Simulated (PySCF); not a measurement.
Gas-phase reaction: GeH4 + 2 GeH2 = Ge3H8

Energies from PySCF, thermal terms from the rigid-rotor harmonic-oscillator model, ideal gas at 1 bar. † marks an energy on the PBE0/def2-TZVP geometry and frequencies; other levels use their own. CCSD(T) freezes the core. All species are closed-shell singlets. Ge: all electrons, no relativistic terms. GeH2: computed as isolated molecules; such fragments, hydroxides, amides, oligomers or adducts are transient or little studied in the gas. CCSD(T) isn't extrapolated to the basis-set limit. The harmonic model lacks anharmonicity and excited electronic states, which grow with temperature; levels with a mode under 35 cm⁻¹ are left out. Internal rotation in Ge3H8 is treated as a harmonic vibration of one conformer, which makes the entropy rough.

```
level               ΔE electronic, kJ  ΔH°(298 K), kJ  ΔS°(298 K), J/K  ΔG°(1200 K), kJ
------------------  -----------------  --------------  ---------------  ---------------
CCSD(T)/def2-SVP†                -383            -361             -271              -52
M06-2X/def2-TZVP†                -387            -365             -271              -56
PBE/def2-SVP                     -401            -379             -269              -74
PBE0/def2-QZVP†                  -414            -392             -271              -83
ωB97X-V/def2-TZVP†               -413            -391             -271              -82
```
ΔH° is lowest at PBE0/def2-QZVP† and highest at CCSD(T)/def2-SVP†. No reference value is set beside these.
